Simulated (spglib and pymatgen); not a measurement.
# YbSn$_{2}$Pd in Cmcm

Space group Cmcm (No. 63); a = 4.442 Å, b = 11.108 Å, c = 7.557 Å, α = 90.00°, β = 90.00°, γ = 90.00°

```json
[
 {"atom": "Yb", "site": "4c", "symmetry": "m2m", "x": "0.0000", "y": "0.4289", "z": "0.2500"},
 {"atom": "Sn", "site": "8f", "symmetry": "m..", "x": "0.0000", "y": "0.1400", "z": "0.0436"},
 {"atom": "Pd", "site": "4c", "symmetry": "m2m", "x": "0.0000", "y": "0.7025", "z": "0.2500"}
]
```

In the conventional cell, repeated periodically, the Sn atom at (0.0000, 0.1400, 0.0436) of the first cell is removed; no atom relaxes.

Q: Give the symmetry of the changed crystal and its independent sites.

A: Monoclinic, point group m (order 2, from 8), Pearson symbol mP15. (No energy is implied.) Sites in one of the equivalent settings:

Space group Pm (No. 6); a = 7.5575 Å, b = 4.4416 Å, c = 11.1080 Å, α = β = γ = 90.00°

```csv
atom,site,symmetry,x,y,z
Yb,1b,m,0.2500,0.5000,0.9289
Yb,1a,m,0.7500,0.0000,0.5711
Sn,1b,m,0.0436,0.5000,0.6400
Sn,1b,m,0.4564,0.5000,0.6400
Sn,1a,m,0.5436,0.0000,0.8600
Pd,1b,m,0.7500,0.5000,0.7975
Pd,1a,m,0.2500,0.0000,0.7025
Yb,1a,m,0.2500,0.0000,0.4289
Yb,1b,m,0.7500,0.5000,0.0711
Sn,1b,m,0.9564,0.5000,0.3600
Sn,1a,m,0.0436,0.0000,0.1400
Sn,1a,m,0.4564,0.0000,0.1400
Sn,1b,m,0.5436,0.5000,0.3600
Pd,1a,m,0.7500,0.0000,0.2975
Pd,1b,m,0.2500,0.5000,0.2025
```

Structure: Materials Project mp-16641, relaxed with DFT. By spglib and pymatgen, symprec 0.01 Å.
